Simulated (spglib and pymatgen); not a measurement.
Simulated powder pattern, Cu Kα, λ = 1.54184 Å (kinematic, ideal powder, no thermal factors, no anomalous dispersion; the 14 strongest lines at most, above 1 %, up to 2θ = 90°):

| 2θ (°) | I/Imax (%) |
|---|---|
| 21.07 | 34 |
| 24.38 | 7.5 |
| 34.75 | 100 |
| 40.99 | 18 |
| 42.91 | 2.3 |
| 49.96 | 17 |
| 54.80 | 7.2 |
| 56.35 | 3.1 |
| 62.29 | 35 |
| 66.54 | 5.2 |
| 73.34 | 11 |
| 77.31 | 5.1 |
| 83.78 | 15 |
| 87.63 | 1.9 |

Task: Pick the candidate that matches the pattern.
A. SrTe, Fm-3m (No. 225), a = b = c = 6.7117 Å, α = β = γ = 90.00°
B. SrO2, Pnma (No. 62), a = 8.5112 Å, b = 4.9470 Å, c = 4.7242 Å, α = β = γ = 90.00°
C. SrRh2, Fd-3m, origin choice 1 (No. 227), a = b = c = 7.7040 Å, α = β = γ = 90.00°
D. Sr2Rh, Fm-3m (No. 225), a = b = c = 7.3019 Å, α = β = γ = 90.00°

Result: D, Sr2Rh, Fm-3m (No. 225), a = b = c = 7.3019 Å, α = β = γ = 90.00°

Other candidates: SrO2, DFT-relaxed, Materials Project mp-726705; SrTe, DFT-relaxed, Materials Project mp-1958; SrRh2, DFT-relaxed, Materials Project mp-1328.

Structure: Materials Project mp-1063245, relaxed with DFT. (spglib and pymatgen; tolerance 0.01 Å.)
